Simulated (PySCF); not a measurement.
Gas-phase reaction: AlH + 2 F₂ ⇌ AlF₃ + HF

Method: PySCF energies (xtb for GFN2) plus ideal-gas RRHO corrections (1 bar). Table values come from the NASA 1993 polynomials. After a fit of one offset per element over all species, the range-separated, M06-2X, PBE0/def2-QZVP and CCSD(T)/def2-TZVPP enthalpies, where run, lie to one side of the table for AlH (-36 kJ/mol): a fault of the table's entry, another state or a shared error of the levels is possible; this was not checked at source. † marks an energy on the PBE0/def2-TZVP geometry and frequencies; other levels use their own. CCSD(T) freezes the core. 6-31G* has spherical d functions here. All species are closed-shell singlets. B3LYP is the form with VWN-RPA correlation. CCSD(T) isn't extrapolated to the basis-set limit; its ΔH°(298 K) is -1646.8 kJ in def2-SVP and -1706.6 kJ in def2-TZVPP. The harmonic model lacks anharmonicity and excited electronic states, which grow with temperature; levels with a mode under 35 cm⁻¹ are left out. The table's entry may be an old estimate for AlH, AlF₃ (not checked at source).

ΔH° and ΔS° at 298 K: table -1741 kJ, -143 J/K; B3LYP/6-31G* -1581 kJ, -142 J/K; BLYP/def2-TZVP† -1609 kJ, -140 J/K; CCSD(T)/def2-TZVPP† -1707 kJ, -140 J/K; GFN2-xTB -1551 kJ, -138 J/K; HF/def2-TZVP† -1785 kJ, -140 J/K.

### Question
With the heat capacities included, give log10 K at 500, 800, 1000, 2000, 2500 K for each.

### Answer
```csv
T (K),table,B3LYP/6-31G*,BLYP/def2-TZVP†,CCSD(T)/def2-TZVPP†,GFN2-xTB,HF/def2-TZVP†
500,174.4,157.8,160.8,171.0,154.8,179.1
800,106.2,95.9,97.8,104.2,94.0,109.2
1000,83.5,75.3,76.8,81.9,73.8,86.0
2000,38.1,34.1,34.9,37.4,33.4,39.5
2500,29.0,25.9,26.5,28.6,25.3,30.2
```
Ten kJ in ΔG° is worth 1.04 decades in K at 500 K and 0.21 at 2500 K. Holding ΔH° and ΔS° at their 298 K values would give 28.9 (table), 25.6 (B3LYP/6-31G*), 26.3 (BLYP/def2-TZVP†) at 2500 K.
